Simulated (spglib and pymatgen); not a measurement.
# ZnCu3 in P-6m2

Space group P-6m2 (No. 187); a = b = 2.561 Å, c = 8.398 Å, α = β = 90.00°, γ = 120.00°

| atom | site | symmetry | x | y | z |
|---|---|---|---|---|---|
| Zn | 1e | -6m2 | 0.6667 | 0.3333 | 0.0000 |
| Cu | 1f | -6m2 | 0.6667 | 0.3333 | 0.5000 |
| Cu | 2h | 3m. | 0.3333 | 0.6667 | 0.2541 |

The cell is strained by +3 % along [110]; perpendicular directions and fractional coordinates are kept.

Question: What space group results, and how do the sites split?

Answer: Orthorhombic, point group mm2 (order 4, from 12), Pearson symbol oS8. (No energy is implied.) Sites in one of the equivalent settings:

Space group Amm2 (No. 38); a = 8.398 Å, b = 2.638 Å, c = 4.437 Å, α = β = γ = 90.00°

```csv
atom,site,symmetry,x,y,z
Zn,2a,mm2,0.0000,0.0000,0.6667
Cu,2b,mm2,0.5000,0.5000,0.1667
Cu,4c,.m.,0.2541,0.0000,0.3333
```

Structure: Materials Project mp-1215518, relaxed with DFT. By spglib and pymatgen, symprec 0.01 Å.
